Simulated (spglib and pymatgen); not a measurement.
```cif
data_Ba6Cr4Mo2O18
_chemical_formula_sum 'Ba6 Cr4 Mo2 O18'
_space_group_name_H-M_alt 'P63/mmc'
_space_group_IT_number 194
_space_group_name_Hall '-P 6c 2c'
_cell_length_a 5.79719
_cell_length_b 5.79719
_cell_length_c 14.24342
_cell_angle_alpha 90.000
_cell_angle_beta 90.000
_cell_angle_gamma 120.000
loop_
_atom_site_label
_atom_site_type_symbol
_atom_site_symmetry_multiplicity
_atom_site_Wyckoff_symbol
_atom_site_fract_x
_atom_site_fract_y
_atom_site_fract_z
_atom_site_occupancy
Ba1 Ba 2 b 0.00000 0.00000 0.25000 1
Ba2 Ba 4 f 0.33333 0.66667 0.10220 1
Cr1 Cr 4 f 0.66667 0.33333 0.15930 1
Mo1 Mo 2 a 0.00000 0.00000 0.00000 1
O1 O 6 h 0.51535 0.03070 0.25000 1
O2 O 12 k 0.32090 0.16045 0.07830 1
```

**Question.** Treat the ions as point charges Ba +2, Cr +3, Mo +6, O -2: what are the Madelung potentials and the lattice sum per formula unit?

**Answer.** Ewald energy -551.04 eV per Ba3Cr2MoO9 (-53167 kJ/mol). Potentials: Ba (2b) -19.71 V, Ba (4f) -18.93 V, Cr (4f) -36.42 V, Mo (2a) -57.72 V, O (6h) 19.02 V, O (12k) 25.67 V (zero of potential: the cell average). This is the point-charge term alone, without repulsion, polarisation or covalency.

Structure: Materials Project mp-557755, relaxed with DFT. Worked out with spglib and pymatgen to 0.01 Å.
